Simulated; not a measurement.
Process, species as SMILES: [CH2]C(=O)CCC → C[CH]CCC=O
Structures are relaxed separately at B3LYP-D3(BJ)/def2-TZVP, one conformer each, not searched for the lowest. Markedly spin-contaminated UHF reference, which strains HF, MP2 and, less, CCSD(T): [CH2]C(=O)CCC.

Quantity: isomerisation energy (electronic energy difference), in kJ/mol. Correlated levels leave the core frozen unless marked. UHF or UKS for open shells. No spin-orbit coupling. Non-relativistic. 

```csv
level,program,isomerisation energy (kJ/mol)
HF/STO-3G,unnamed code,87.2
HF/cc-pVDZ,unnamed code,53.3
PBE-D4/def2-TZVPD,unnamed code + dftd4,40.2
revPBE-D4/def2-TZVPD,unnamed code + dftd4,40.8
r2SCAN/def2-TZVPD,unnamed code,43.8
r2SCAN-D3(BJ)/def2-TZVPD,unnamed code + dftd3,43.6
r2SCAN-D4/def2-TZVPD,unnamed code + dftd4,43.7
PBE0-D3(BJ)/def2-TZVPD,unnamed code + dftd3,41.2
PBE0-D4/def2-TZVP,unnamed code + dftd4,41.4
BHLYP-D3(BJ)/def2-TZVPD,unnamed code + dftd3,45.0
BHLYP-D4/def2-TZVPD,unnamed code + dftd4,45.1
r2SCANh-D4/def2-TZVPD,unnamed code + dftd4,43.8
HSE06/def2-TZVPD,unnamed code,41.3
B2PLYP-D4/def2-TZVPD,unnamed code + dftd4,40.8
MP2/STO-3G,unnamed code,49.3
CCSD/6-31G*,unnamed code,42.8
CCSD/cc-pVDZ,unnamed code,41.4
CCSD/cc-pVTZ,unnamed code,42.0
CCSD(T)/6-31G,unnamed code,49.4
CCSD(T)/cc-pVDZ,unnamed code,40.9
```
